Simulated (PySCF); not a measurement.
Gas-phase reaction: 2 Cu + 2 HBr → 2 CuBr + H2

Computed with PySCF and rigid-rotor harmonic-oscillator thermochemistry at 1 bar. † marks an energy on the PBE0/def2-TZVP geometry and frequencies; other levels use their own. CCSD(T) freezes the core. 6-31G* has spherical d functions here. Open shells (unrestricted): Cu (multiplicity 2); the rest are closed-shell singlets. B3LYP is the form with VWN-RPA correlation. Br, Cu: all electrons, no relativistic terms. CCSD(T) isn't extrapolated to the basis-set limit; its ΔH°(298 K) is -342.7 kJ in def2-SVP and -330.1 kJ in def2-TZVPP. The harmonic model lacks anharmonicity and excited electronic states, which grow with temperature; levels with a mode under 35 cm⁻¹ are left out. Warning, large T1 diagnostic: CuBr (CCSD(T)/def2-TZVPP†).

ΔH° and ΔS° at 298 K: B3LYP/def2-TZVP† -304 kJ, -102 J/K; CCSD(T)/def2-TZVPP† -330 kJ, -102 J/K; HF/6-31G* -468 kJ, -101 J/K; r2SCAN/def2-TZVP† -342 kJ, -102 J/K; ωB97M-V/def2-TZVP† -353 kJ, -102 J/K.

### Question
With the heat capacities included, give log10 K (1 bar) at 800, 1000, 1200, 1400, 2500 K from B3LYP/def2-TZVP†, CCSD(T)/def2-TZVPP†, HF/6-31G*, r2SCAN/def2-TZVP†, ωB97M-V/def2-TZVP†.

### Answer
| T (K) | B3LYP/def2-TZVP† | CCSD(T)/def2-TZVPP† | HF/6-31G* | r2SCAN/def2-TZVP† | ωB97M-V/def2-TZVP† |
|---|---|---|---|---|---|
| 800 | 14.5 | 16.3 | 25.3 | 17.1 | 17.7 |
| 1000 | 10.6 | 12.0 | 19.2 | 12.6 | 13.2 |
| 1200 | 8.0 | 9.1 | 15.1 | 9.6 | 10.1 |
| 1400 | 6.1 | 7.1 | 12.2 | 7.5 | 7.9 |
| 2500 | 1.1 | 1.6 | 4.5 | 1.9 | 2.1 |
